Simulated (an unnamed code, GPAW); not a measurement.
# InCo3P (model structure): optical spectrum from first principles, part 3 of 3

Aim: the dielectric function of InCo3P (model structure), and the optical constants that follow from it. The structure is a model built here, which may or may not match a known phase. It was built so: All N replaced by P in the Pm-3m structure of InCo3N. The cell is first relaxed with the unnamed code.

GPAW 26.7.0; DFT, PBE, plane-wave PAW (GPAW data sets), scalar-relativistic, RPA, optical limit.

So far. Step 3 (Ground state): There are states at the Fermi level within the smearing, so the occupations stay smeared and the carriers get a Drude term.

## Step 5: Dielectric function, RPA

Transitions between filled and empty bands, summed over the zone, give the optical response, so mesh, band count and broadening shape it.

The induced potential is part of this response.

This step: DFT, PBE, plane-wave PAW (GPAW data sets), scalar-relativistic, RPA, optical limit (GPAW 26.7.0).

The input, df.py:

```python
from gpaw.response.df import DielectricFunction

df = DielectricFunction('full.gpw', frequencies={'type': 'nonlinear', 'domega0': 0.03, 'omega2': 8},
                        ecut=50,
                        eta=0.15,
                        nbands=49,
                        rate=0.03,
                        txt='df.txt')
for direction in ['x']:
    df.get_dielectric_function(xc='RPA', direction=direction, filename=f'df_{direction}.csv')
```

The run is started by

```console
$ OMP_NUM_THREADS=1 python df.py
```

The program printed:

```text
Using integrator: PointIntegrator
NonLinearFrequencyDescriptor(from 0.000 to 38.307 eV, 429 points)
Nonperiodic BCs:  [False False False]
Using integrator: PointIntegrator
NonLinearFrequencyDescriptor(from 0.000 to 38.307 eV, 429 points)
Nonperiodic BCs:  [False False False]
Using integrator: PointIntegrator

Calculating chi0 body with:
    Ground state adapter containing:
    Number of spins: 2
    Number of kpoints: 512
    Number of irreducible kpoints: 35
    Number of completely occupied states: 17
    Number of partially occupied states: 25

    Linear response parametrization:
    q_c: [0.0, 0.0, 0.0]
    Number of frequency points: 429
    Planewave cutoff: 50.0
    Number of bands: 49
    Number of planewaves: 57
    Broadening (eta): 0.15

Integrating chi0 body.

Symmetries of q_c:
    Direct symmetries (Uq -> q): 48
    Indirect symmetries (TUq -> q): 0
In total 48 allowed symmetries.

35 groups of equivalent kpoints. 93.1640625% reduction.

Integral kind: spectral function

Calculating chi0 optical extensions with:
    Ground state adapter containing:
    Number of spins: 2
    Number of kpoints: 512
    Number of irreducible kpoints: 35
    Number of completely occupied states: 17
    Number of partially occupied states: 25

    Linear response parametrization:
    Number of frequency points: 429
    Planewave cutoff: 50.0
    Number of bands: 49
    Number of planewaves: 57
    Broadening (eta): 0.15
Integrating chi0 head and wings.

Symmetries of q_c:
    Direct symmetries (Uq -> q): 48
    Indirect symmetries (TUq -> q): 0
In total 48 allowed symmetries.

35 groups of equivalent kpoints. 93.1640625% reduction.

Integral kind: spectral function wings

Calculating drude chi0 with:
    Number of frequency points:429
    Plasma frequency decay rate: 0.03 eV

    Ground state adapter containing:
    Number of spins: 2
    Number of kpoints: 512
    Number of irreducible kpoints: 35
    Number of completely occupied states: 17
    Number of partially occupied states: 25

Symmetries of q_c:
    Direct symmetries (Uq -> q): 48
    Indirect symmetries (TUq -> q): 0
In total 48 allowed symmetries.

35 groups of equivalent kpoints. 93.1640625% reduction.

Integral kind: intraband
Plasma frequency:
[[2.78+0.j 0.  -0.j 0.  +0.j]
 [0.  -0.j 2.78+0.j 0.  +0.j]
 [0.  +0.j 0.  +0.j 2.78+0.j]]
```

Sum at mesh points, not converged in k. Im ε, E ∥ x against photon energy; read off at these points:

```
photon energy (eV)  Im ε, E ∥ x
               1.0         18.9
               2.0         8.68
               3.0         10.6
               3.6         14.8
               4.0         14.2
               5.0         7.87
               6.0         6.89
               7.0         6.25
               8.0         4.19
               9.0         3.49
              10.0         1.88
              11.0         1.44
              12.0         1.30
              13.0         1.03
              14.0        0.903
              15.0        0.894
              16.0        0.806
              17.0        0.756
              18.0        0.697
              19.0        0.545
```

Values under 1 per cm are given as 1; sum at mesh points, not converged in k. The absorption coefficient, E ∥ x by photon energy:

```
photon energy (eV)  absorption coefficient, E ∥ x (1/cm)
              1.01                                 3.2e5
              1.99                                 3.2e5
              3.02                                 5.0e5
              3.98                                 1.0e6
              4.98                                 1.1e6
              6.02                                 1.2e6
              6.99                                 1.4e6
              8.03                                 1.5e6
              9.02                                 1.6e6
             10.03                                 1.5e6
             11.03                                 1.3e6
             12.02                                 1.4e6
             13.00                                 1.2e6
             14.04                                 1.2e6
             14.96                                 1.1e6
             16.03                                 1.1e6
             16.96                                 1.1e6
             18.05                                 1.1e6
             18.97                                 1.1e6
```

Sum at mesh points, not converged in k. Table of loss function −Im 1/ε at q → 0, E ∥ x by energy loss; read off at these points:

```
energy loss (eV)  loss function −Im 1/ε at q → 0, E ∥ x
             0.5                                 0.0299
             1.0                                 0.0528
             1.5                                 0.0735
             2.0                                 0.0853
             2.5                                 0.0632
             3.0                                 0.0597
             3.5                                 0.0601
             4.0                                 0.0699
             4.5                                 0.0991
             5.0                                  0.126
             5.5                                  0.132
             6.0                                  0.142
             6.5                                  0.160
             7.0                                  0.151
             7.5                                  0.171
             8.0                                  0.182
             8.5                                  0.216
             9.0                                  0.223
             9.5                                  0.204
            10.0                                  0.257
            10.5                                  0.354
            11.0                                  0.461
            11.5                                  0.467
            12.0                                  0.516
            12.5                                  0.628
            13.0                                  0.754
            13.5                                  0.816
            14.0                                  0.950
            14.5                                   1.05
            15.0                                   1.08
            15.5                                   1.06
            16.0                                   1.21
            16.5                                   1.24
            17.0                                   1.31
            17.5                                   1.40
            18.0                                   1.42
            18.5                                   1.62
            19.0                                   1.81
            19.5                                   2.32
```

Sum at mesh points, not converged in k. Reflectivity at normal incidence, E ∥ x against photon energy; read off at these points:

```
photon energy (eV)  reflectivity at normal incidence, E ∥ x (%)
              0.50                                         62.7
              1.00                                         53.9
              1.50                                         42.8
              2.00                                         33.5
              2.50                                         36.2
              3.00                                         37.2
              3.50                                         43.2
              4.00                                         46.5
              4.20                                         48.9
              4.50                                         46.5
              5.00                                         40.7
              5.50                                         38.7
              6.00                                         39.9
              6.28                                         41.3
              6.50                                         39.8
              7.00                                         40.5
              7.50                                         42.0
              8.00                                         44.6
              8.50                                         40.4
              9.00                                         41.5
              9.50                                         50.1
              9.68                                         51.6
             10.00                                         50.1
             10.50                                         45.3
             11.00                                         38.8
             11.50                                         34.7
             11.79                                         39.3
             12.00                                         38.0
             12.50                                         35.9
             13.00                                         32.2
             13.50                                         29.0
             14.00                                         28.4
             14.50                                         25.3
             15.00                                         22.1
             15.50                                         21.0
             16.00                                         21.1
             16.50                                         21.0
             17.00                                         20.2
             17.50                                         19.9
             18.00                                         20.2
             18.50                                         20.7
             19.00                                         22.6
             19.50                                         20.8
```

Sum at mesh points, not converged in k. Table of Im ε, E ∥ x by photon energy; read off at these points:

```
photon energy (eV)  without local fields  with local fields
              0.50                  33.3               33.2
              1.00                  19.0               18.9
              1.50                  13.0               12.9
              2.00                  8.82               8.68
              2.50                  10.2              10.00
              3.00                  11.0               10.6
              3.50                  14.9               14.3
              3.64                  15.3               14.9
              4.00                  14.0               14.2
              4.50                  9.18               9.70
              5.00                  7.60               7.87
              5.50                  7.35               7.54
              6.00                  6.51               6.89
              6.50                  5.54               5.91
              7.00                  6.02               6.25
              7.50                  5.04               5.08
              8.00                  4.25               4.19
              8.50                  4.10               3.81
              9.00                  3.78               3.49
              9.50                  2.65               2.68
             10.00                  1.93               1.88
             10.50                  1.59               1.53
             11.00                  1.51               1.44
             11.50                  1.76               1.64
             12.00                  1.37               1.30
             12.50                  1.27               1.12
             13.00                  1.19               1.03
             13.50                  1.14               1.04
             14.00                  1.01              0.903
             14.50                 0.989              0.873
             15.00                  1.03              0.894
             15.50                  1.09              0.919
             16.00                 0.978              0.806
             16.50                 0.903              0.791
             17.00                 0.869              0.756
             17.50                 0.792              0.711
             18.00                 0.753              0.697
             18.50                 0.614              0.613
             19.00                 0.510              0.545
             19.50                 0.395              0.431
```

From ε follow the optical constants at some laser and lamp lines:

```
wavelength (nm)     n      k  R (%)     1/α
           1550  3.66  3.744   59.0   33 nm
           1064  2.96  2.588   47.1   33 nm
            532  3.12  1.438   34.5   29 nm
            405  3.32  1.660   38.0   19 nm
            365  3.31  2.111   42.5   14 nm
            308  2.76  2.580   46.9  9.5 nm
            193  1.54  1.972   40.4  7.8 nm
```

A polished face would reflect 34 % of daylight and look grey (CIE x = 0.305, y = 0.321 under D65).

## Step 6: Results

**Reading.** At this level (PBE, RPA) InCo3P is a metal. The mesh is too coarse to trust the carriers' weight, the reflectivity or the colour to better than tens of per cent. The cell grew by 8.9 % in volume. A polished face would reflect 34 % of daylight and look grey (CIE x = 0.305, y = 0.321 under D65). The carriers' damping of 0.03 eV is typed, not computed; it shapes the response at the lowest energies. Spin-orbit coupling is left out although heavy atoms are present. The magnetic state comes from one start and need not be the lowest. The curves end at 20 eV, about where the summed bands run out. In this version of GPAW the matrix elements of the optical limit are incomplete, which can lower ε − 1 by up to a tenth where first-row anions or d states rule, and shift it by more in d metals. GPAW's carrier term has the form −ωp²/(ω + i·rate)², which damps like twice the rate and fails at low energy, so the curves leave the lowest energies out. The sum runs over mesh points 0.19 Å⁻¹ apart with no interpolation, so peaks are partly noise of the mesh, and the Drude plasma energy, a sum over the Fermi surface, isn't converged.

[Machine, clock and banner lines and Python warnings are left out of the logs.]

[Logs are printed without paths, hosts, clocks, repeated set-up lines and the standing remarks that a program may print on its own settings, such as how far it seeks lower states.]

[Hosts, paths, dates, database ids (printed as entryN), source tags and the programs' standing remarks are cut or masked in the printed files.]
